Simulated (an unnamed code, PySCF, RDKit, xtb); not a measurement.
Complex: AsH3 (SMILES [AsH3]) (first 4 atoms) with CH3Br (SMILES CBr); geometry from B3LYP-D3(BJ)/def2-TZVP, rigid monomers moved along the line of their centres of mass till As1···Br6 is 3.41 Å.
(charge 0, multiplicity 1):
```xyz
9

As    -0.162     0.176    -0.315
H     -1.201    -0.918    -0.515
H      0.964    -0.831    -0.132
H      0.098     0.298    -1.815
C     -0.856     1.112     3.111
Br    -0.696    -0.829     2.900
H     -0.691     1.555     2.134
H     -0.101     1.427     3.823
H     -1.855     1.319     3.478
```

Interaction energies are E(AB) − E(A) − E(B) at the monomers' geometry in the complex; basis-set methods are counterpoise corrected. RDKit's UFF carries no charges.

Programs: unnamed code (Gaussian orbitals); PySCF for the dispersion terms; RDKit for the force fields; xtb for the GFN methods. Each number belongs to the level named beside it.

Problem. One of these levels gives -0.80 kcal/mol for the interaction energy. Which one is it?
(A) UFF
(B) PBE-D4/def2-TZVPPD
(C) GFN1-xTB
(D) r2SCAN-D3(BJ)/def2-TZVPPD

Solution. D, r2SCAN-D3(BJ)/def2-TZVPPD. The others give 1.52 (UFF), -3.94 (GFN1-xTB), -1.50 (PBE-D4/def2-TZVPPD)

The unnamed code is a first-principles code.
